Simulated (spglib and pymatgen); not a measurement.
Space group P4/mmm (No. 123); a = b = 3.844 Å, c = 16.123 Å, α = β = γ = 90.00°

| atom | site | symmetry | x | y | z |
|---|---|---|---|---|---|
| Sr | 2g | 4mm | 0.0000 | 0.0000 | 0.2222 |
| Eu | 1a | 4/mmm | 0.0000 | 0.0000 | 0.0000 |
| Cu | 1b | 4/mmm | 0.0000 | 0.0000 | 0.5000 |
| Cu | 2h | 4mm | 0.5000 | 0.5000 | 0.1089 |
| Pb | 2h | 4mm | 0.5000 | 0.5000 | 0.3881 |
| O | 4i | 2mm. | 0.0000 | 0.5000 | 0.0975 |
| O | 2g | 4mm | 0.0000 | 0.0000 | 0.3847 |
| O | 2h | 4mm | 0.5000 | 0.5000 | 0.2529 |

Task: Generate every atomic position in the conventional cell.

Result: 16 atoms, in fractional coordinates:

| atom | x | y | z |
|---|---|---|---|
| Sr | 0.0000 | 0.0000 | 0.2222 |
| Sr | 0.0000 | 0.0000 | 0.7778 |
| Eu | 0.0000 | 0.0000 | 0.0000 |
| Cu | 0.0000 | 0.0000 | 0.5000 |
| Cu | 0.5000 | 0.5000 | 0.1089 |
| Cu | 0.5000 | 0.5000 | 0.8911 |
| Pb | 0.5000 | 0.5000 | 0.3881 |
| Pb | 0.5000 | 0.5000 | 0.6119 |
| O | 0.0000 | 0.5000 | 0.0975 |
| O | 0.0000 | 0.5000 | 0.9025 |
| O | 0.5000 | 0.0000 | 0.0975 |
| O | 0.5000 | 0.0000 | 0.9025 |
| O | 0.0000 | 0.0000 | 0.3847 |
| O | 0.0000 | 0.0000 | 0.6153 |
| O | 0.5000 | 0.5000 | 0.2529 |
| O | 0.5000 | 0.5000 | 0.7471 |

Structure: Materials Project mp-20041, relaxed with DFT. (spglib and pymatgen; tolerance 0.01 Å.)
